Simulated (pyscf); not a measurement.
Thermochemistry of product channels of I–SiH₂–I (SMILES I[SiH2]I) on the singlet surface, in kJ/mol, from ωB97M-D3(BJ)/def2-TZVP energies (ideal gas, 1 atm, RRHO with modes under 100 cm⁻¹ raised to 100, one conformer, R ln 2 for chiral ones without a mode under 150 cm⁻¹). Structures and frequencies: ωB97X-D3(BJ)/def2-SVP in PySCF.

```csv
products,ΔE,ΔH(298 K),ΔG(600 K),ΔG(900 K)
HI (SMILES I) + :HSi–I (SMILES [SiH]I) [singlet],+256.0,+244.2,+153.0,+108.2
I–Si:–I (SMILES I[Si]I) [singlet] + H₂ (SMILES [H][H]),+150.3,+138.9,+62.6,+23.3
```

The channel to I–Si:–I [singlet] + H₂ turns favourable between 298 and 1200 K (ΔG from +101.6 kJ/mol to -15.4 kJ/mol).

These are energies of the channels, which say nothing of barriers. Elements past Kr carry the def2 core potentials, without spin-orbit coupling.
